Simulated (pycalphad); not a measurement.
Source of the numbers: pycalphad with the COST 507 light-alloy database (1999); pressure 1 atm. These are 1990s assessments: newer ones move some temperatures and phases. The system is extrapolated from its subsystems; higher-order compounds may be missing. Kinetics are ignored, which matters at the lower temperatures.

Molar enthalpy of Mg-0.28Al-10.83Zn-1.24Cu (at.%) in equilibrium (SER reference):

```json
[
 {"T (K)": "1050", "H (kJ/mol)": "28.16", "phases": "liquid"},
 {"T (K)": "1000", "H (kJ/mol)": "26.40", "phases": "liquid"},
 {"T (K)": "950", "H (kJ/mol)": "24.62", "phases": "liquid"},
 {"T (K)": "900", "H (kJ/mol)": "22.84", "phases": "liquid"},
 {"T (K)": "850", "H (kJ/mol)": "21.08", "phases": "liquid"},
 {"T (K)": "825", "H (kJ/mol)": "20.21", "phases": "liquid"},
 {"T (K)": "800", "H (kJ/mol)": "18.22", "phases": "liquid + hcp"},
 {"T (K)": "750", "H (kJ/mol)": "14.73", "phases": "liquid + hcp"},
 {"T (K)": "700", "H (kJ/mol)": "12.18", "phases": "hcp + liquid"},
 {"T (K)": "650", "H (kJ/mol)": "8.60", "phases": "hcp + liquid + LAVES_C36"},
 {"T (K)": "625", "H (kJ/mol)": "6.63", "phases": "hcp + MGZN + LAVES_C36"},
 {"T (K)": "600", "H (kJ/mol)": "5.87", "phases": "hcp + MGZN + LAVES_C36"},
 {"T (K)": "550", "H (kJ/mol)": "4.40", "phases": "hcp + MGZN + LAVES_C36"},
 {"T (K)": "500", "H (kJ/mol)": "2.96", "phases": "hcp + MGZN + LAVES_C36"},
 {"T (K)": "450", "H (kJ/mol)": "1.57", "phases": "hcp + MGZN"},
 {"T (K)": "400", "H (kJ/mol)": "0.20", "phases": "hcp + MGZN + QPHASE"},
 {"T (K)": "350", "H (kJ/mol)": "-1.15", "phases": "hcp + MGZN + QPHASE"}
]
```

Cooling from 825 K to 625 K, across the freezing range, releases 13.6 kJ/mol, or 464 J/g. The slope is 35 J/(mol K) in the liquid and 30 J/(mol K) just below the solidus, where it includes any heat of precipitation. Liquidus 818 K, solidus 639 K. Changes were sought between steps of 25 K, so a narrower field can be missed.

Database names, with the compositions (at.%) that they take in these runs: LAVES_C36: Zn 48-54 Mg 33 Cu 12-17 Al 1-3; MGZN: Mg 48 Zn 46 Cu 5; QPHASE: Al 44 Mg 38 Cu 19.
